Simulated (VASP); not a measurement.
# VSe2: structure and properties in VASP, part 7 of 14

Aim: relax VSe2, then compute properties on the relaxed cell. The start is a computed cell from the Materials Project.

VASP 6.6.1, plane waves and PAW; the level of theory is named at each step.

Still holding for the runs below: The magnetic order comes from the search above, where another run lay slightly lower; longer or canted patterns were not tried. The cell is doubled for it, so bands and modes from the zone boundary of the chemical cell fold onto Γ and the labels are those of the larger cell.

So far, largest spin moment in the PAW sphere (μB): step 2 (magnetic order: ferromagnetic) 1.42; step 3 (magnetic order: antiferromagnetic, q = (0, 0, 1/2)) 1.42; step 4 (magnetic order: antiferromagnetic, q = (1/2, 1/2, 1/2)) 1.42; step 5 (magnetic order: antiferromagnetic, q = (1/2, 1/2, 0)) 1.43; step 7 (full relaxation (PBEsol + U)) 1.46.

### Step 9. Density, ELF and potential (PBEsol + U)

Level of this step: PBEsol, DFT+U (V d 5 eV), spin-polarised from an antiferromagnetic start; plane waves and PAW (V_sv, Se) (VASP).

A single point on the relaxed cell gives a clean self-consistent state, with density, ELF and potential written out.

Contents of INCAR:

```
SYSTEM = VSe2
PREC = Accurate
ENCUT = 400
EDIFF = 1E-06
NELM = 100
ISMEAR = 0
SIGMA = 0.05
LREAL = .FALSE.
ALGO = Normal
GGA = PS
NBANDS = 34
ISPIN = 2
MAGMOM = 1.42 -1.42 0.06 -0.06 -0.06 0.06
LDAU = .TRUE.
LDAUTYPE = 2
LDAUL = 2 -1
LDAUU = 5 0
LDAUJ = 0 0
LDAUPRINT = 1
LASPH = .TRUE.
LMAXMIX = 4
LORBIT = 11
LWAVE = .FALSE.
LCHARG = .TRUE.
ISIF = 2
LELF = .TRUE.
LVHAR = .TRUE.
```

Contents of POSCAR:

```
VSe2
1.0
    6.9527219935     -0.0716169525      0.0353403117
    1.7071694482      2.9569042215      0.0000000000
    3.5080823158     -0.0541227883      6.1908409255
V Se
2 4
Direct
    0.0000000000      0.0000000000      0.0000000000
    0.5000000000      0.0000000000      0.0000000000
    0.7951114579      0.3302464100      0.7492842642
    0.2951114579      0.3302464100      0.7492842642
    0.7048885421      0.6697535900      0.2507157358
    0.2048885421      0.6697535900      0.2507157358
```

Contents of KPOINTS:

```
Automatic mesh
0
Gamma
9 9 9
0 0 0
```

PAW data sets: V_sv and Se (PBE family, release 64).

Run with:

```console
$ mpirun -np 8 vasp_std
```

The program printed:

```text
[banner, memory and clock lines left out]
running    8 mpi-ranks, on    1 nodes
 distrk:  each k-point on    8 cores,    1 groups
 distr:  one band on    1 cores,    8 groups

 POSCAR found type information on POSCAR V Se
 POSCAR found :  2 types and       6 ions
 [... a notice as in an earlier step ...]

 [... a notice as in an earlier step ...]

 LDA part: xc-table for (Slater+PW92), standard interpolation
|                                                                             |
|           W    W    AA    RRRRR   N    N  II  N    N   GGGG   !!!           |
|           W    W   A  A   R    R  NN   N  II  NN   N  G    G  !!!           |
|           W    W  A    A  R    R  N N  N  II  N N  N  G       !!!           |
|           W WW W  AAAAAA  RRRRR   N  N N  II  N  N N  G  GGG   !            |
|           WW  WW  A    A  R   R   N   NN  II  N   NN  G    G                |
|           W    W  A    A  R    R  N    N  II  N    N   GGGG   !!!           |
|                                                                             |
|     The number of bands has been changed from the values supplied in        |
|     The orbitals not found in the WAVECAR file will be initialized with     |
|     random numbers, which is usually adequate. For correlated               |
|     calculations, however, you should redo the groundstate calculation.     |
|     I found NBANDS = 34. Now, NBANDS = 40.                                  |
|                                                                             |

 POSCAR, INCAR and KPOINTS ok, starting setup
 FFT: planning ... GRIDC
 FFT: planning ... GRID_SOFT
 FFT: planning ... GRID
 WAVECAR not read
 entering main loop
       N       E                     dE             d eps       ncg     rms          rms(c)
DAV:   1     0.421389334753E+03    0.42139E+03   -0.21442E+04 36808   0.979E+02
DAV:   2    -0.699718534408E+01   -0.42839E+03   -0.40391E+03 36368   0.305E+02
DAV:   3    -0.365002542556E+02   -0.29503E+02   -0.28931E+02 40120   0.784E+01
DAV:   4    -0.370023797223E+02   -0.50213E+00   -0.50158E+00 38080   0.105E+01
DAV:   5    -0.370066522589E+02   -0.42725E-02   -0.42720E-02 40592   0.107E+00    0.281E+01
DAV:   6    -0.411013931185E+02   -0.40947E+01   -0.47331E+01 35968   0.546E+01    0.392E+01
DAV:   7    -0.302688326028E+02    0.10833E+02   -0.67801E+01 36664   0.598E+01    0.122E+01
DAV:   8    -0.293333788344E+02    0.93545E+00   -0.65298E+00 38152   0.113E+01    0.539E+00
DAV:   9    -0.296554996367E+02   -0.32212E+00   -0.25885E+00 39320   0.528E+00    0.339E+00
DAV:  10    -0.298824388505E+02   -0.22694E+00   -0.36749E-01 36776   0.314E+00    0.224E+00
DAV:  11    -0.300148289920E+02   -0.13239E+00   -0.10527E-01 36144   0.224E+00    0.988E-01
DAV:  12    -0.300554168452E+02   -0.40588E-01   -0.32802E-02 40352   0.103E+00    0.638E-01
DAV:  13    -0.300722136575E+02   -0.16797E-01   -0.13902E-02 38680   0.743E-01    0.395E-01
DAV:  14    -0.300798026829E+02   -0.75890E-02   -0.14579E-02 38808   0.656E-01    0.292E-01
DAV:  15    -0.300812295789E+02   -0.14269E-02   -0.16803E-03 35408   0.293E-01    0.125E-01
DAV:  16    -0.300822436514E+02   -0.10141E-02   -0.19636E-03 40000   0.294E-01    0.124E-01
DAV:  17    -0.300828377469E+02   -0.59410E-03   -0.53979E-04 37032   0.175E-01    0.925E-02
DAV:  18    -0.300830695739E+02   -0.23183E-03   -0.26750E-04 38904   0.869E-02    0.778E-02
DAV:  19    -0.300836191497E+02   -0.54958E-03   -0.13198E-03 39792   0.209E-01    0.582E-02
DAV:  20    -0.300841518242E+02   -0.53267E-03   -0.21541E-03 38856   0.246E-01    0.486E-02
DAV:  21    -0.300845457781E+02   -0.39395E-03   -0.18632E-03 38480   0.234E-01    0.428E-02
DAV:  22    -0.300847532515E+02   -0.20747E-03   -0.14020E-03 38808   0.203E-01    0.381E-02
DAV:  23    -0.300848296966E+02   -0.76445E-04   -0.15293E-04 39392   0.631E-02    0.229E-02
DAV:  24    -0.300848678602E+02   -0.38164E-04   -0.13591E-04 41040   0.701E-02    0.127E-02
DAV:  25    -0.300848858163E+02   -0.17956E-04   -0.13443E-04 41400   0.657E-02    0.700E-03
DAV:  26    -0.300848915610E+02   -0.57447E-05   -0.33698E-05 41808   0.309E-02    0.428E-03
DAV:  27    -0.300848932041E+02   -0.16431E-05   -0.64746E-06 32776   0.150E-02    0.222E-03
DAV:  28    -0.300848935605E+02   -0.35641E-06   -0.33014E-06 28224   0.107E-02
   1 F= -.30084894E+02 E0= -.30084200E+02  d E =-.138614E-02  mag=     0.0000
```

The job ended after 4.1 min (8 MPI ranks of Intel Xeon 6975P-C (Granite Rapids), shared host; peak memory 2.8 GiB).

Parts of OUTCAR (step 9):

```text
   k-points           NKPTS =    205   k-points in BZ     NKDIM =    205   number of bands    NBANDS=     40

   ENCUT  =  400.0 eV  29.40 Ry    5.42 a.u.  11.34  5.57 11.60*2*pi/ulx,y,z

   NELECT =      50.0000    total number of electrons

atom =   1  type =  1  l = 2

 onsite density matrix

spin component  1

  0.3594 -0.0702  0.1940 -0.0050 -0.0761
 -0.0702  0.3698 -0.0650 -0.0352 -0.0860
  0.1940 -0.0650  0.7435  0.1127 -0.1120
 -0.0050 -0.0352  0.1127  0.4104 -0.0702
 -0.0761 -0.0860 -0.1120 -0.0702  0.2715

spin component  2

  0.1287 -0.0004 -0.0122 -0.0958 -0.0013
 -0.0004  0.2189 -0.0019  0.0173 -0.0962
 -0.0122 -0.0019  0.0455  0.0034  0.0070
 -0.0958  0.0173  0.0034  0.1989 -0.0004
 -0.0013 -0.0962  0.0070 -0.0004  0.1272

 occupancies and eigenvectors

  o =  0.0405  v =  0.0000  0.0000  0.0000  0.0000  0.0000 -0.3284  0.1103 -0.8986 -0.1911  0.1896      0.0000  0.0000  0.0000  0.0000  0.0000  0.0000  0.0000  0.0000  0.0000  0.0000
  o =  0.0635  v =  0.0000  0.0000  0.0000  0.0000  0.0000  0.6145 -0.2770 -0.4354  0.4797 -0.3548      0.0000  0.0000  0.0000  0.0000  0.0000  0.0000  0.0000  0.0000  0.0000  0.0000
  o =  0.0685  v =  0.0000  0.0000  0.0000  0.0000  0.0000  0.4285  0.4462 -0.0000  0.2576  0.7422      0.0000  0.0000  0.0000  0.0000  0.0000  0.0000  0.0000  0.0000  0.0000  0.0000
  o =  0.1480  v = -0.4233 -0.4608  0.0000 -0.2661 -0.7332  0.0000  0.0000  0.0000  0.0000  0.0000      0.0000  0.0000  0.0000  0.0000  0.0000  0.0000  0.0000  0.0000  0.0000  0.0000
  o =  0.2599  v =  0.0000  0.0000  0.0000  0.0000  0.0000  0.5143  0.4014 -0.0535 -0.6952 -0.2969      0.0000  0.0000  0.0000  0.0000  0.0000  0.0000  0.0000  0.0000  0.0000  0.0000
  o =  0.2862  v =  0.7354 -0.1111 -0.4792  0.1924 -0.4246  0.0000  0.0000  0.0000  0.0000  0.0000      0.0000  0.0000  0.0000  0.0000  0.0000  0.0000  0.0000  0.0000  0.0000  0.0000
  o =  0.2868  v =  0.0000  0.0000  0.0000  0.0000  0.0000 -0.2576  0.7422 -0.0000  0.4285 -0.4462      0.0000  0.0000  0.0000  0.0000  0.0000  0.0000  0.0000  0.0000  0.0000  0.0000
  o =  0.3987  v = -0.2812 -0.4676 -0.1418  0.8098  0.1624  0.0000  0.0000  0.0000  0.0000  0.0000      0.0000  0.0000  0.0000  0.0000  0.0000  0.0000  0.0000  0.0000  0.0000  0.0000
  o =  0.4290  v =  0.2661 -0.7332 -0.0000 -0.4233  0.4608  0.0000  0.0000  0.0000  0.0000  0.0000      0.0000  0.0000  0.0000  0.0000  0.0000  0.0000  0.0000  0.0000  0.0000  0.0000
  o =  0.8927  v = -0.3608  0.1380 -0.8662 -0.2390  0.2083  0.0000  0.0000  0.0000  0.0000  0.0000      0.0000  0.0000  0.0000  0.0000  0.0000  0.0000  0.0000  0.0000  0.0000  0.0000

atom =   2  type =  1  l = 2

 onsite density matrix

spin component  1

spin component  2

 occupancies and eigenvectors

  o =  0.0405  v = -0.3284  0.1103 -0.8986 -0.1911  0.1896  0.0000  0.0000  0.0000  0.0000  0.0000      0.0000  0.0000  0.0000  0.0000  0.0000  0.0000  0.0000  0.0000  0.0000  0.0000
  o =  0.0635  v =  0.6145 -0.2770 -0.4354  0.4797 -0.3548  0.0000  0.0000  0.0000  0.0000  0.0000      0.0000  0.0000  0.0000  0.0000  0.0000  0.0000  0.0000  0.0000  0.0000  0.0000
  o =  0.0685  v =  0.4285  0.4462 -0.0000  0.2576  0.7422  0.0000  0.0000  0.0000  0.0000  0.0000      0.0000  0.0000  0.0000  0.0000  0.0000  0.0000  0.0000  0.0000  0.0000  0.0000
  o =  0.1480  v =  0.0000  0.0000  0.0000  0.0000  0.0000 -0.4233 -0.4608  0.0000 -0.2661 -0.7332      0.0000  0.0000  0.0000  0.0000  0.0000  0.0000  0.0000  0.0000  0.0000  0.0000
  o =  0.2599  v =  0.5143  0.4014 -0.0535 -0.6952 -0.2969  0.0000  0.0000  0.0000  0.0000  0.0000      0.0000  0.0000  0.0000  0.0000  0.0000  0.0000  0.0000  0.0000  0.0000  0.0000
  o =  0.2862  v =  0.0000  0.0000  0.0000  0.0000  0.0000  0.7354 -0.1111 -0.4792  0.1924 -0.4246      0.0000  0.0000  0.0000  0.0000  0.0000  0.0000  0.0000  0.0000  0.0000  0.0000
  o =  0.2868  v = -0.2576  0.7422 -0.0000  0.4285 -0.4462  0.0000  0.0000  0.0000  0.0000  0.0000      0.0000  0.0000  0.0000  0.0000  0.0000  0.0000  0.0000  0.0000  0.0000  0.0000
  o =  0.3987  v =  0.0000  0.0000  0.0000  0.0000  0.0000 -0.2812 -0.4676 -0.1418  0.8098  0.1624      0.0000  0.0000  0.0000  0.0000  0.0000  0.0000  0.0000  0.0000  0.0000  0.0000
  o =  0.4290  v =  0.0000  0.0000  0.0000  0.0000  0.0000  0.2661 -0.7332 -0.0000 -0.4233  0.4608      0.0000  0.0000  0.0000  0.0000  0.0000  0.0000  0.0000  0.0000  0.0000  0.0000
  o =  0.8927  v =  0.0000  0.0000  0.0000  0.0000  0.0000 -0.3608  0.1380 -0.8662 -0.2390  0.2083      0.0000  0.0000  0.0000  0.0000  0.0000  0.0000  0.0000  0.0000  0.0000  0.0000

 E-fermi :   4.6065

 spin component 1
 k-point     1 :       0.0000    0.0000    0.0000
  band No.  band energies     occupation
    ...
     20       2.9535      1.00000
     21       3.1904      1.00000
     22       3.8398      1.00000
     23       3.9802      1.00000
     24       4.5543      0.93015
     25       5.2018      0.00000
     26       5.2574      0.00000
     27       5.4404      0.00000
     28       5.9427      0.00000
     29       6.3092      0.00000
    ...

 k-point     2 :       0.1111    0.0000    0.0000
  band No.  band energies     occupation
    ...
     20       2.8231      1.00000
     21       3.0815      1.00000
     22       3.8209      1.00000
     23       4.0124      1.00000
     24       4.5057      0.99781
     25       4.9801      0.00000
     26       5.0022      0.00000
     27       5.5796      0.00000
     28       5.9882      0.00000
     29       6.3843      0.00000
    ...

  Total        0.0491229      0.0318947     -0.0065948     -0.0149201     -0.0005569      0.0014658
  in kB        0.6165019      0.4002849     -0.0827662     -0.1872495     -0.0069890      0.0183955
  external PRESSURE =       0.3113402 kB  Pullay stress =       0.0000000 kB

 POSITION                                       TOTAL-FORCE (eV/Angst)
 -----------------------------------------------------------------------------------
      0.00000      0.00000      0.00000        -0.000000     -0.000000      0.000000
      3.47636     -0.03581      0.01767         0.000000     -0.000000      0.000000
      8.72053      0.87901      4.66680         0.007095     -0.004096     -0.002871
      5.24417      0.91482      4.64913         0.007095     -0.004096     -0.002871
      6.92381      1.91635      1.57705        -0.007095      0.004096      0.002871
      3.44745      1.95215      1.55938        -0.007095      0.004096      0.002871
 -----------------------------------------------------------------------------------
    total drift:                                0.000000      0.000000      0.000000

  FREE ENERGIE OF THE ION-ELECTRON SYSTEM (eV)
  ---------------------------------------------------
  free  energy   TOTEN  =       -30.0848935605 eV

  energy  without entropy=      -30.0835074185  energy(sigma->0) =      -30.08420049

[... 5 parts as in an earlier step ...]

[... 11 further parts left out ...]
```

With spin, VASP writes an ELF for each channel.

Numbers from this step:

```yaml
scf_cycles: 28
bands: 40
free_energy_toten: -30.08 eV
pressure: 0.03113 GPa
```

Valence electrons inside each PAW sphere by angular momentum. Sphere charges, by row:

| atom | s (e) | p (e) | d (e) | tot (e) |
| --- | --- | --- | --- | --- |
| V1 | 2.251 | 6.217 | 2.85 | 11.32 |
| V2 | 2.251 | 6.217 | 2.85 | 11.32 |
| Se3 | 1.479 | 2.332 | 0.039 | 3.85 |
| Se4 | 1.479 | 2.332 | 0.039 | 3.85 |
| Se5 | 1.479 | 2.332 | 0.039 | 3.85 |
| Se6 | 1.479 | 2.332 | 0.039 | 3.85 |

Spin density in the ac plane at fractional y = 0.000, with atoms of V within 0.2 Å of it.

Values in e/Å³, 10 rows by 16 columns, each cell a mean:
```
 1.2  0.7  0.2  0.0  0.0  0.0 -0.1 -0.3 -1.2 -0.7 -0.1  0.0  0.0  0.0  0.1  0.3
 0.1  0.2  0.1  0.0  0.0  0.0  0.0  0.0 -0.1 -0.2 -0.1  0.0  0.0  0.0  0.0  0.0
 0.0  0.0  0.0  0.0  0.0  0.0  0.0  0.0  0.0  0.0  0.0  0.0  0.0  0.0  0.0  0.0
 0.0  0.0  0.0  0.0  0.0  0.0  0.0  0.0  0.0  0.0  0.0  0.0  0.0  0.0  0.0  0.0
 0.0  0.0  0.0  0.0  0.0  0.0  0.0  0.0  0.0  0.0  0.0  0.0  0.0  0.0  0.0  0.0
 0.0  0.0  0.0  0.0  0.0  0.0  0.0  0.0  0.0  0.0  0.0  0.0  0.0  0.0  0.0  0.0
 0.0  0.0  0.0  0.0  0.0  0.0  0.0  0.0  0.0  0.0  0.0  0.0  0.0  0.0  0.0  0.0
 0.0  0.0  0.0  0.0  0.0  0.0  0.0  0.0  0.0  0.0  0.0  0.0  0.0  0.0  0.0  0.0
 0.1  0.0  0.0  0.0  0.0 -0.1 -0.2 -0.4 -0.1  0.0  0.0  0.0  0.0  0.1  0.2  0.4
 1.1  0.3  0.1  0.0  0.0 -0.1 -0.4 -1.2 -1.1 -0.3 -0.1  0.0  0.0  0.1  0.4  1.3
```
Columns run along a (7.0 Å), rows up along c (7.1 Å). Atoms in or near the plane, at fractional coordinates: V at (0.00, 0.00), V at (0.50, 0.00).

Valence density in the ac plane at fractional y = 0.000, with atoms of V within 0.2 Å of it. It is the smooth field of the valence electrons, not physical close to the nuclei.

Ten steps, logarithmic in the rise over the least value, from '_' (0 e/Å³) to '@' (13 e/Å³), each cell a mean:
```
@@%%**::......--**@@@@##==::....::==%%
####++::::::::::--**##**--::::::::::==
--==--::::::::::::::----::::::::::::::
::......::::----::::......::::----::::
..........::------::........::::----::
....____....::::::::....____..::::--::
....________..::::::..________....::::
..____________........____________....
______________________________________
______________________________________
....______________....________________
........__________........__________..
::::::::..______....::::::....______..
::----::::....__....::----::....__....
::::----::::........::------::........
::::::::::::::::::::::::::::::::::::::
==::::::::::::==**++--::::::::::--++**
%%++::......::**%%%%##--::....::==##%%
@@%%==......::++%%@@@@**::......--##@@
```
Columns run along a (7.0 Å), rows up along c (7.1 Å). Atoms in or near the plane, at fractional coordinates: V at (0.00, 0.00), V at (0.50, 0.00).

ELF of up spins in the ac plane at fractional y = 0.000, with atoms of V within 0.2 Å of it. It is the smooth field of the valence electrons, not physical close to the nuclei.

Ten even steps from '0' (0.01) to '9' (0.80), each cell a mean:
```
7851232168873133137
7742466425762256523
2312688852321378873
3112699985211489997
6212589997411379999
7311269998520147999
7410026898620014799
5310002566420001356
1100000111100000011
0000000000000000000
4321000023431000012
8874100137886300025
8998410137999631025
8999741126999852114
6999962114899974112
3799862112589984112
3367751354247763146
7324431588622442378
7731221487861221277
```
Columns run along a (7.0 Å), rows up along c (7.1 Å). Atoms in or near the plane, at fractional coordinates: V at (0.00, 0.00), V at (0.50, 0.00).

In this run the pressure is 0.03 GPa, small enough to go on.

(Continued in part 8 of 14.)

[Lines on the potential files, build, host, timing and source positions are cut from VASP's logs without a mark.]

[Logs are printed without paths, hosts, clocks, repeated set-up lines and the standing remarks that a program may print on its own settings, such as how far it seeks lower states.]

[Hosts, paths, dates, database ids (printed as entryN), source tags and the programs' standing remarks are cut or masked in the printed files.]

[A measured line is paired with the nearest computed mode of its activity, which favours agreement.]

[In band tables of VASP the shares of atoms and orbitals are scaled to a sum of 1 inside the atoms' spheres.]
